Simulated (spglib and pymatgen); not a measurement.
Space group R-3m, hexagonal axes (No. 166); a = b = 4.103 Å, c = 19.388 Å, α = β = 90.00°, γ = 120.00°

```
atom  site  symmetry       x       y       z
----  ----  --------  ------  ------  ------
Li      3b       -3m  0.0000  0.0000  0.5000
Gd      3a       -3m  0.0000  0.0000  0.0000
Se      6c        3m  0.0000  0.0000  0.2484
```

With the formal charges Li +1, Gd +3, Se -2, give the electrostatic site potentials and the Ewald energy per formula unit.

Ewald energy -74.30 eV per LiGdSe2 (-7169 kJ/mol). Potentials: Li (3b) -13.14 V, Gd (3a) -21.96 V, Se (6c) 17.40 V (zero of potential: the cell average). This is the point-charge term alone, without repulsion, polarisation or covalency.

The structure is the DFT-relaxed one (GGA, GGA+U or r2SCAN) of Materials Project entry mp-15792. (spglib and pymatgen; tolerance 0.01 Å.)
